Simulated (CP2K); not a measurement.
Two runs for the O K edge of methoxyacetylene. Run A: CP2K XAS_TDP, all-electron GAPW, PBEh(45%), aug-cc-pVDZ, TDA, no relativity. Run B differs in one setting.

First lines with a strength over 0.0015. A:

```tsv
atom	energy (eV)	states	strength, one atom
O3 (bonded to 2 C)	532.02	1	0.0183
	532.90	1	0.0122
	533.67	1	0.0091
	533.69	1	0.0133
	534.09	1	0.0080
```

B:

```tsv
atom	energy (eV)	states	strength, one atom
O3 (bonded to 2 C)	536.97	1	0.0181
	537.85	1	0.0121
	538.62	1	0.0090
	538.64	1	0.0132
	539.04	1	0.0079
```

Q: Which was it: the functional, scalar relativity switched on, GW2X switched on, the basis?

GW2X switched on. GW2X shifts an atom's lines together and keeps their spacings. Against PBEh(45%) in aug-cc-pVDZ, the leading line moves by +4.95 eV, to 536.97 eV.

Measured cost of this study's runs, whether or not they are used above (CP2K, core-level spectrum, PBEh(45%), all-electron, C3H4O, 8 atoms, basis aug-cc-pVDZ): 2 runs, 13 to 14 s each, on 2 threads of Arm Neoverse V1, shared host.

[Banner, clock and machine lines of the logs are left out without a mark of their own.]

[Logs are printed without paths, hosts, clocks, repeated set-up lines and the standing remarks that a program may print on its own settings, such as how far it seeks lower states.]

[Hosts, paths, dates, database ids (printed as entryN), source tags and the programs' standing remarks are cut or masked in the printed files.]
